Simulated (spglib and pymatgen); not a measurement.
Ni₃Te₂ in P2₁/m

Space group P2₁/m (No. 11); a = 6.0699 Å, b = 3.7864 Å, c = 7.5257 Å, α = γ = 90.00°, β = 91.19°

| atom | site | symmetry | x | y | z |
|---|---|---|---|---|---|
| Ni | 2e | m | 0.7096 | 0.2500 | 0.3673 |
| Ni | 2e | m | 0.0081 | 0.7500 | 0.3723 |
| Ni | 2e | m | 0.0065 | 0.2500 | 0.1249 |
| Te | 2e | m | 0.2747 | 0.2500 | 0.8785 |
| Te | 2e | m | 0.2853 | 0.2500 | 0.3820 |

How many optical modes are there at Γ, of which symmetry, and which show in IR and Raman spectra?

Point group 2/m, 10 atoms in the primitive cell, 30 modes. Γ = 10Ag + 5Bg + 5Au + 10Bu. Acoustic: Au + 2Bu. IR active: 4Au + 8Bu. Raman active: 10Ag + 5Bg. Silent: none. (Labels as in phonopy's character tables, standard setting.)

Structure: Materials Project mp-31103, relaxed with DFT. By spglib and pymatgen, symprec 0.01 Å.
